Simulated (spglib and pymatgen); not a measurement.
This cell was written in a non-standard basis with a shifted origin.

```cif
data_C14Lu8
_chemical_formula_sum 'C14 Lu8'
_space_group_name_H-M_alt 'P 1'
_space_group_IT_number 1
_cell_length_a 13.92661
_cell_length_b 14.87446
_cell_length_c 3.58344
_cell_angle_alpha 97.452
_cell_angle_beta 75.090
_cell_angle_gamma 32.763
loop_
_space_group_symop_operation_xyz
  'x, y, z'
loop_
_atom_site_label
_atom_site_type_symbol
_atom_site_fract_x
_atom_site_fract_y
_atom_site_fract_z
_atom_site_occupancy
C1 C 0.47076 0.32671 0.39579 1
C2 C 0.12374 0.87126 0.90989 1
C3 C 0.86582 0.82671 0.50073 1
C4 C 0.67782 0.42074 0.63772 1
C5 C 0.77672 0.41581 0.42399 1
C6 C 0.83407 0.44720 0.23907 1
C7 C 0.47070 0.92074 0.34484 1
C8 C 0.38166 0.91581 0.31905 1
C9 C 0.41341 0.29532 0.58071 1
C10 C 0.77678 0.82178 0.47494 1
C11 C 0.12374 0.37126 0.40989 1
C12 C 0.98595 0.79532 0.50817 1
C13 C 0.56966 0.32178 0.18206 1
C14 C 0.26153 0.94720 0.31161 1
Lu1 Lu 0.44420 0.71058 0.48657 1
Lu2 Lu 0.91878 0.13062 0.74019 1
Lu3 Lu 0.80998 0.63062 0.34899 1
Lu4 Lu 0.32870 0.61190 0.07959 1
Lu5 Lu 0.43750 0.11190 0.47079 1
Lu6 Lu 0.12284 0.53194 0.51365 1
Lu7 Lu 0.80328 0.03194 0.33321 1
Lu8 Lu 0.12464 0.21058 0.30613 1
```

Problem. Find the space group, the conventional cell and the occupied Wyckoff positions.

Solution. Monoclinic, point group 2/m, Pearson symbol mP22; the primitive cell holds 22 atoms. Sites, in one of the equivalent choices of origin:

Space group P2₁/c (No. 14); a = 3.5834 Å, b = 13.4577 Å, c = 6.2574 Å, α = 90.00°, β = 105.33°, γ = 90.00°

```
atom  site  symmetry       x       y       z
----  ----  --------  ------  ------  ------
Lu      4e         1  0.6340  0.0544  0.2594
Lu      4e         1  0.0578  0.8402  0.1607
C       2a        -1  0.0000  0.0000  0.0000
C       4e         1  0.5364  0.2137  0.0759
C       4e         1  0.3775  0.3025  0.0445
C       4e         1  0.2676  0.3964  0.0495
```

Structure: Materials Project mp-15178, relaxed with DFT. Worked out with spglib and pymatgen to 0.01 Å.
